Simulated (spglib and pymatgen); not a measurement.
# Mn3Co2As3Rh in Amm2

Space group Amm2 (No. 38); a = 3.6292 Å, b = 10.6781 Å, c = 6.3156 Å, α = β = γ = 90.00°

```csv
atom,site,symmetry,x,y,z
Mn,2b,mm2,0.5000,0.5000,0.0936
Mn,4e,m..,0.5000,0.2067,0.2053
Co,4d,m..,0.0000,0.3722,0.3696
As,2b,mm2,0.5000,0.5000,0.4834
As,4d,m..,0.0000,0.3285,0.0086
Rh,2a,mm2,0.0000,0.0000,0.2558
```

Question: How many optical modes are there at Γ, of which symmetry, and which show in IR and Raman spectra?

Answer: Point group mm2, 9 atoms in the primitive cell, 27 modes. Γ = 9A1 + 3A2 + 6B1 + 9B2. Acoustic: A1 + B1 + B2. IR active: 8A1 + 5B1 + 8B2. Raman active: 8A1 + 3A2 + 5B1 + 8B2. Silent: none. (Labels as in phonopy's character tables, standard setting.)

Question: State what symmetry allows for the dielectric, piezoelectric and elastic tensors.

Answer: 
```
Property                                                                                Value
------------------------  -------------------------------------------------------------------
Point group                                                                               mm2
Centre of inversion                                                                        no
Chiral (Sohncke) group                                                                     no
Spontaneous polarisation                                                allowed, components z
Dielectric tensor                                       3 independent; non-zero ε11, ε22, ε33
Piezoelectric tensor                          5 independent; non-zero d15, d24, d31, d32, d33
Elastic tensor            9 independent; non-zero C11, C12, C13, C22, C23, C33, C44, C55, C66
```

(Cartesian frame: a along x, b in the xy plane; Voigt indices.)

Structure: Materials Project mp-1221750, relaxed with DFT. (spglib and pymatgen; tolerance 0.01 Å.)
